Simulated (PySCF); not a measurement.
Gas-phase reaction: 2 SiH₃I → I₂ + 2 H₂ + 2 SiH

Energies from PySCF, thermal terms from the rigid-rotor harmonic-oscillator model, ideal gas at 1 bar. Table values come from the NASA 1993 polynomials. After a fit of one offset per element over all species, the range-separated, M06-2X, PBE0/def2-QZVP and CCSD(T)/def2-TZVPP enthalpies, where run, lie to one side of the table for I₂ (+16 kJ/mol): a fault of the table's entry, another state or a shared error of the levels is possible; this was not checked at source. † marks an energy on the PBE0/def2-TZVP geometry and frequencies; other levels use their own. Open shells (unrestricted): SiH (multiplicity 2); the rest are closed-shell singlets. Spin-orbit splitting is ignored; it lowers the true energy and changes the entropy of SiH. I: scalar-relativistic def2 core potential, no spin-orbit coupling. The table's entry may be an old estimate for SiH₃I, SiH (not checked at source).

PBE/def2-SVP gives ΔH°(298 K) = 824.3 kJ.

Task: What does LDA/def2-TZVP† give, and where does the table lie?

Result: LDA/def2-TZVP†: 919.9 kJ. Table: 819.9 kJ.
